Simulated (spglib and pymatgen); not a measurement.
## Mn(BW)₂ structure problem

This cell was written in a non-standard basis with a shifted origin.

```
CELL_PARAMETERS angstrom
      1.82445    -2.55556     0.31729
      0.24475    -2.68210     8.38155
     -2.46882    -2.34709    -4.70829
ATOMIC_POSITIONS crystal
  B  0.50901 0.31892 0.88724
  B  0.28307 0.54486 0.88724
  B  0.00901 0.81892 0.66130
  B  0.78307 0.04486 0.11318
  Mn 0.39604 0.43189 0.38724
  Mn 0.89604 0.93189 0.38724
  W  0.07403 0.25390 0.53126
  W  0.21805 0.10988 0.88724
  W  0.57403 0.75390 0.88724
  W  0.71805 0.60988 0.24322
```

Question: Find the space group, the conventional cell and the occupied Wyckoff positions.

Answer: Tetragonal, point group 4/mmm, Pearson symbol tP10; the primitive cell holds 10 atoms. Sites, in one of the equivalent choices of origin:

Space group P4/mbm (No. 127); a = 5.811 Å, b = 5.811 Å, c = 3.156 Å, α = 90.00°, β = 90.00°, γ = 90.00°

```json
[
 {"atom": "Mn", "site": "2a", "symmetry": "4/m..", "x": "0.0000", "y": "0.0000", "z": "0.0000"},
 {"atom": "B", "site": "4g", "symmetry": "m.2m", "x": "0.1130", "y": "0.3870", "z": "0.0000"},
 {"atom": "W", "site": "4h", "symmetry": "m.2m", "x": "0.3220", "y": "0.1780", "z": "0.5000"}
]
```

Coordinates from mp-19789 of the Materials Project (computed, not measured). Worked out with spglib and pymatgen to 0.01 Å.
